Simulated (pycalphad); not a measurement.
Source of the numbers: pycalphad with the COST 507 light-alloy database (1999); pressure 1 atm. The database dates from 1999; later assessments differ in places, in temperatures and in the compounds included. Phase fractions are per mole of atoms.

Q: Give the equilibrium state of Al-14.05Ta (at.%) at 800 K.

A: AL3M_D022, fraction 0.561, with 25.0 Ta at.%; FCC_A1, fraction 0.439, with 0.03 Ta at.%.

Q: Give the equilibrium state of Al-14.05Ta (at.%) at 1650 K.

A: 
```
T = 1650.00 K, P = 101325 Pa, N = 1 mol of atoms
G = -107524 J/mol, H = 28911 J/mol, S = 82.69 J/(mol K)  (SER reference)
chemical potentials (J/mol): Al -96600, Ta -174350
phase             fraction      x(Al)      x(Ta)
LIQUID              0.5142     0.9629     0.0371
AL3M_D022           0.4858     0.7500     0.2500
```

Database names, with the compositions (at.%) that they take in these runs: AL3M_D022: Al 75 Ta 25. FCC_A1 is fcc.
